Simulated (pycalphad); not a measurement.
Source of the numbers: pycalphad with the COST 507 light-alloy database (1999); pressure 1 atm. The data set is of 1999 and partly superseded. Phase fractions are per mole of atoms.

### Question
Give the equilibrium state of Al-5.2Li-2.78Cu (at.%) at 875 K.

### Answer
fcc, fraction 0.716, with 4.4 Li, 0.64 Cu at.%; liquid, fraction 0.284, with 7.2 Li, 8.2 Cu at.%.

### Question
Give the equilibrium state of Al-5.2Li-2.78Cu (at.%) at 550 K.

### Answer
fcc, fraction 0.871, with 2.0 Li, 0.05 Cu at.%; ALCULI_T1, fraction 0.094, with 25.0 Li, 25.0 Cu at.%; ALCULI_T2, fraction 0.035, with 32.0 Li, 11.0 Cu at.%.

Database names, with the compositions (at.%) that they take in these runs: ALCULI_T1: Al 50 Li 25 Cu 25; ALCULI_T2: Al 57 Li 32 Cu 11.
